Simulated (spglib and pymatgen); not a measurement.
An unreduced description of a crystal follows.

```xyz
30
Lattice="0.9357 -13.8360 -2.1292 11.6500 7.7747 0.8232 24.4486 0.6586 6.4643" Properties=species:S:1:pos:R:3 pbc="T T T"
I     15.6665     0.0951     2.2465
I     15.9924    -6.9484     1.8691
I     32.0889    -4.0042     4.6777
I     27.5977     2.5338     6.5097
I     28.2088    -4.2785     4.7550
I     31.8050     2.8312     6.4259
I     13.8422    -3.7508     2.4204
I     20.1997    -6.6509     1.7853
I     33.9553    -0.3664     5.8746
I     30.3736    -7.4640     4.2050
I     21.8991    -3.1812     2.2600
I     35.6883     3.0871     6.3457
I     25.8984    -0.9360     6.0350
I     36.3026    -3.8206     5.2782
I     17.3818     3.5550     2.7192
I     19.5466     0.3694     2.1693
I     23.7591     0.5704     2.7725
I     23.1448     7.4781     3.8400
Rb    14.3067   -10.5375     1.0113
Rb    33.4689     6.5285     6.5716
Rb    29.9238    -0.7138     5.5808
Rb    26.3732    -7.8753     4.6024
Rb    17.8518    -3.2953     2.0021
Rb    21.4024     3.8663     2.9805
V      5.8288    -6.1731    -0.1691
V     25.6842     1.5446     4.6311
V     17.5853     1.0742     4.1277
V      9.4207     0.9298     1.4794
V     22.1128    -5.6589     3.6470
V     13.9278    -5.7028     0.3344
```

**Question.** Determine the space group and list the independent atoms.

**Answer.** Hexagonal, point group 6mm, Pearson symbol hP30; the primitive cell holds 30 atoms. Sites, in one of the equivalent choices of origin:

Space group P6₃cm (No. 185); a = b = 14.030 Å, c = 7.030 Å, α = β = 90.00°, γ = 120.00°

```json
[
 {"atom": "Rb", "site": "6c", "symmetry": "..m", "x": "0.3314", "y": "0.3314", "z": "0.2954"},
 {"atom": "V", "site": "4b", "symmetry": "3..", "x": "0.3333", "y": "0.6667", "z": "0.0954"},
 {"atom": "V", "site": "2a", "symmetry": "3.m", "x": "0.0000", "y": "0.0000", "z": "0.4998"},
 {"atom": "I", "site": "6c", "symmetry": "..m", "x": "0.1601", "y": "0.1601", "z": "0.7479"},
 {"atom": "I", "site": "12d", "symmetry": "1", "x": "0.1736", "y": "0.5060", "z": "0.3466"}
]
```

The structure is the DFT-relaxed one (GGA, GGA+U or r2SCAN) of Materials Project entry mp-672346. By spglib and pymatgen, symprec 0.01 Å.
